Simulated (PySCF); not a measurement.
Gas-phase reaction: 2 BF(OH)₂ + BF₃ = 2 F₂ + 2 HBO₂ + BH₂F

Method: PySCF energies plus ideal-gas RRHO corrections (1 bar). † marks an energy on the PBE0/def2-TZVP geometry and frequencies; other levels use their own. 6-31G* has spherical d functions here. All species are closed-shell singlets. B3LYP is the form with VWN-RPA correlation. BF(OH)₂, BH₂F: computed as isolated molecules; such fragments, hydroxides, amides, oligomers or adducts are transient or little studied in the gas. The harmonic model lacks anharmonicity and excited electronic states, which grow with temperature; levels with a mode under 35 cm⁻¹ are left out. Internal rotation in BF(OH)₂ is treated as a harmonic vibration of one conformer, which makes the entropy rough.

ΔH° and ΔS° at 298 K: B3LYP/6-31G* 1749 kJ, 307 J/K; B3LYP/def2-TZVP† 1773 kJ, 306 J/K; HF/6-31G* 1908 kJ, 308 J/K.

Task: With the heat capacities included, give log10 K (1 bar) at 600, 800, 1200, 1800, 2000 K from B3LYP/6-31G*, B3LYP/def2-TZVP†, HF/6-31G*.

Result: 
```json
[
 {"T (K)": "600", "B3LYP/6-31G*": "-136.2", "B3LYP/def2-TZVP†": "-138.3", "HF/6-31G*": "-150.0"},
 {"T (K)": "800", "B3LYP/6-31G*": "-98.1", "B3LYP/def2-TZVP†": "-99.8", "HF/6-31G*": "-108.5"},
 {"T (K)": "1200", "B3LYP/6-31G*": "-60.2", "B3LYP/def2-TZVP†": "-61.3", "HF/6-31G*": "-67.1"},
 {"T (K)": "1800", "B3LYP/6-31G*": "-35.0", "B3LYP/def2-TZVP†": "-35.8", "HF/6-31G*": "-39.6"},
 {"T (K)": "2000", "B3LYP/6-31G*": "-30.0", "B3LYP/def2-TZVP†": "-30.8", "HF/6-31G*": "-34.1"}
]
```
